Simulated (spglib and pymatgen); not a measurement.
# InCo3N in Pm-3m

```cif
data_Co3InN
_chemical_formula_sum 'In1 Co3 N1'
_space_group_name_H-M_alt 'Pm-3m'
_space_group_IT_number 221
_space_group_name_Hall '-P 4 2 3'
_cell_length_a 3.82710
_cell_length_b 3.82710
_cell_length_c 3.82710
_cell_angle_alpha 90.000
_cell_angle_beta 90.000
_cell_angle_gamma 90.000
loop_
_atom_site_label
_atom_site_type_symbol
_atom_site_symmetry_multiplicity
_atom_site_Wyckoff_symbol
_atom_site_fract_x
_atom_site_fract_y
_atom_site_fract_z
_atom_site_occupancy
In1 In 1 a 0.00000 0.00000 0.00000 1
Co1 Co 3 c 0.00000 0.50000 0.50000 1
N1 N 1 b 0.50000 0.50000 0.50000 1
```

Problem. Decompose the zone-centre vibrations into irreducible representations and say which are IR or Raman active.

Solution. Point group m-3m, 5 atoms in the primitive cell, 15 modes. Γ = 4T1u + T2u. Acoustic: T1u. IR active: 3T1u. Raman active: none. Silent: T2u. (Labels as in phonopy's character tables, standard setting.)

The structure is the DFT-relaxed one (GGA, GGA+U or r2SCAN) of Materials Project entry mp-1068786. Analysis: spglib and pymatgen, 0.01 Å.
